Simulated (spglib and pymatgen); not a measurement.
```cif
data_C4Cs8O12
_chemical_formula_sum 'Cs8 C4 O12'
_space_group_name_H-M_alt 'P21/c'
_space_group_IT_number 14
_space_group_name_Hall '-P 2ybc'
_cell_length_a 6.16631
_cell_length_b 10.39934
_cell_length_c 7.98880
_cell_angle_alpha 90.000
_cell_angle_beta 97.019
_cell_angle_gamma 90.000
loop_
_atom_site_label
_atom_site_type_symbol
_atom_site_symmetry_multiplicity
_atom_site_Wyckoff_symbol
_atom_site_fract_x
_atom_site_fract_y
_atom_site_fract_z
_atom_site_occupancy
Cs1 Cs 4 e 0.24175 0.91658 0.18173 1
Cs2 Cs 4 e 0.26154 0.28367 0.02274 1
C1 C 4 e 0.75418 0.08033 0.23667 1
O1 O 4 e 0.07664 0.65043 0.28458 1
O2 O 4 e 0.59823 0.12618 0.31409 1
O3 O 4 e 0.25847 0.46362 0.32259 1
```

**Question.** Which lines does a powder of this crystal give with Cu Kα radiation (λ = 1.54184 Å)?

**Answer.** Simulated powder pattern, Cu Kα, λ = 1.54184 Å (kinematic, ideal powder, no thermal factors, no anomalous dispersion; the 30 strongest lines at most, above 1 %, up to 2θ = 90°):

```tsv
2θ (°)	d (Å)	I/Imax (%)	hkl
16.81	5.274	13	(110)
19.20	4.622	23	(-1 1 1)
20.43	4.348	22	(021)
21.19	4.193	9.5	(111)
24.30	3.662	23	(-1 2 1)
25.23	3.530	14	(-1 0 2)
25.92	3.437	22	(121)
26.67	3.343	64	(-1 1 2)
28.09	3.176	13	(031)
28.28	3.156	19	(102)
28.31	3.153	53	(022)
29.18	3.060	64	(200)
29.58	3.020	58	(112)
29.62	3.016	100	(130)
34.37	2.610	22	(032)
34.70	2.585	18	(-2 2 1)
35.03	2.562	23	(013)
36.37	2.470	9.8	(041)
37.04	2.427	12	(221)
38.98	2.311	27	(-2 2 2)
41.54	2.174	14	(042)
43.15	2.096	15	(222)
43.30	2.090	13	(-2 1 3)
45.06	2.012	12	(051)
47.58	1.911	10	(232)
48.42	1.880	11	(-3 1 2)
49.01	1.859	8.8	(213)
50.19	1.818	12	(-1 4 3)
52.01	1.758	16	(330)
52.82	1.733	16	(143)+(060)
```

Structure: Materials Project mp-616458, relaxed with DFT. Worked out with spglib and pymatgen to 0.01 Å.
